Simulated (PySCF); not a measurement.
Gas-phase reaction: ZnBr2 + 2 HBr ⇌ ZnH2 + 2 Br2

Computed with PySCF and rigid-rotor harmonic-oscillator thermochemistry at 1 bar. † marks an energy on the PBE0/def2-TZVP geometry and frequencies; other levels use their own. MP2 and CCSD(T) freeze the core. 6-31G* has spherical d functions here. All species are closed-shell singlets. Br, Zn: all electrons, no relativistic terms. ZnH2: computed as isolated molecules; such fragments, hydroxides, amides, oligomers or adducts are transient or little studied in the gas. MP2 isn't extrapolated to the basis-set limit. CCSD(T) isn't extrapolated to the basis-set limit.

```tsv
level	ΔH°(298 K), kJ
CCSD(T)/def2-TZVPP†	483
HF/6-31G*	555
MP2/def2-SVP†	?
PBE0/def2-SVP†	?
PBE0/def2-TZVP	467
```

Q: What belongs in the gaps?

A: 
- MP2/def2-SVP†, ΔH°(298 K), kJ: 549
- PBE0/def2-SVP†, ΔH°(298 K), kJ: 496
